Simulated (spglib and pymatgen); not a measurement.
A powder of Ba$_{7}$Ca$_{2}$Mn$_{3}$V$_{2}$O$_{20}$ is trigonal.

Simulated powder pattern, Cu Kα, λ = 1.54184 Å (kinematic, ideal powder, no thermal factors, no anomalous dispersion; the 18 strongest lines at most, above 1 %, up to 2θ = 90°):

```
2θ (°)  I/Imax (%)
------  ----------
5.09            21
19.31           11
22.08           11
25.61           11
28.27           71
29.67          9.4
30.23          100
37.75           13
41.86           41
43.76           12
48.79          9.9
52.50           24
53.69           19
58.48          6.9
62.86           18
67.24          8.1
70.31           11
87.23         10.0
```

Assign Miller indices and find the cell.

Centring R, a = 5.9139 Å, b = 5.9139 Å, c = 52.1118 Å, α = 90.00°, β = 90.00°, γ = 120.00°. Lines: 5.09° (0003), 19.31° (0 1 -1 5), 22.08° (0 1 -1 8), 25.61° (0 1 -1 11), 28.27° (1 0 -1 13), 29.67° (0 1 -1 14), 30.23° (1 1 -2 0), 37.75° (2 0 -2 8), 41.86° (0 2 -2 13), 43.76° (1 1 -2 18), 48.79° (0 1 -1 26), 52.50° (2 1 -3 13), 53.69° (3 0 -3 0), 58.48° (2 0 -2 26), 62.86° (2 2 -4 0), 67.24° (1 2 -3 26), 70.31° (1 3 -4 13), 87.23° (4 1 -5 0). The structure behind the pattern has space group R-3m, hexagonal axes (No. 166); the lines alone need not fix it.

Structure: Materials Project mp-560912, relaxed with DFT. By spglib and pymatgen, symprec 0.01 Å.
